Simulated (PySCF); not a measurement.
Gas-phase reaction: 2 BCl2 + 4 H2BNH2 ⇌ 2 BCl2NH2 + 4 BH3 + N2

Energies from PySCF (xtb for GFN2), thermal terms from the rigid-rotor harmonic-oscillator model, ideal gas at 1 bar. † marks an energy on the PBE0/def2-TZVP geometry and frequencies; other levels use their own. Open shells (unrestricted): BCl2 (multiplicity 2); the rest are closed-shell singlets. GFN2 has no spin-polarisation term. H2BNH2, BCl2NH2: computed as isolated molecules; such fragments, hydroxides, amides, oligomers or adducts are transient or little studied in the gas.

GFN2-xTB gives ΔH°(298 K) = -5 kJ.

What do PBE/def2-SVP, M06-2X/def2-TZVP†, BLYP/def2-TZVP† give?

PBE/def2-SVP: 85 kJ; M06-2X/def2-TZVP†: -7 kJ; BLYP/def2-TZVP†: 13 kJ. For scale, ΔH°(298 K) is -5 kJ at this level, -26 kJ at ωB97M-V/def2-TZVP†, and runs from -89 to 146 kJ over the 20 levels computed († marks an energy on the PBE0/def2-TZVP geometry).
